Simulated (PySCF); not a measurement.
Gas-phase reaction: 3 Te(CH3)2 + 2 C ⇌ 3 H2Te + 4 C2H3 (vinyl)

Computed with PySCF and rigid-rotor harmonic-oscillator thermochemistry at 1 bar. † marks an energy on the PBE0/def2-TZVP geometry and frequencies; other levels use their own. Open shells (unrestricted): C (multiplicity 3, electronic degeneracy 9), C2H3 (vinyl) (multiplicity 2); the rest are closed-shell singlets. Spin-orbit splitting is ignored; it lowers the true energy and changes the entropy of C. B3LYP is the form with VWN-RPA correlation. Te: scalar-relativistic def2 core potential, no spin-orbit coupling. The harmonic model lacks anharmonicity and excited electronic states, which grow with temperature; levels with a mode under 35 cm⁻¹ are left out. Soft modes under 120 cm⁻¹ make the harmonic entropy rough for Te(CH3)2.

ΔH° and ΔS° at 298 K: B3LYP/def2-TZVP† -205 kJ, 360 J/K; BLYP/def2-TZVP† -256 kJ, 360 J/K; PBE/def2-SVP -245 kJ, 356 J/K.

**Question.** With the heat capacities included, give log10 K (1 bar) at 500, 800, 1200, 1600, 2000 K from B3LYP/def2-TZVP†, BLYP/def2-TZVP†, PBE/def2-SVP.

**Answer.** 
```json
[
 {"T (K)": "500", "B3LYP/def2-TZVP†": "40.2", "BLYP/def2-TZVP†": "45.6", "PBE/def2-SVP": "44.1"},
 {"T (K)": "800", "B3LYP/def2-TZVP†": "32.0", "BLYP/def2-TZVP†": "35.3", "PBE/def2-SVP": "34.3"},
 {"T (K)": "1200", "B3LYP/def2-TZVP†": "27.2", "BLYP/def2-TZVP†": "29.4", "PBE/def2-SVP": "28.7"},
 {"T (K)": "1600", "B3LYP/def2-TZVP†": "24.7", "BLYP/def2-TZVP†": "26.3", "PBE/def2-SVP": "25.7"},
 {"T (K)": "2000", "B3LYP/def2-TZVP†": "23.0", "BLYP/def2-TZVP†": "24.4", "PBE/def2-SVP": "23.8"}
]
```
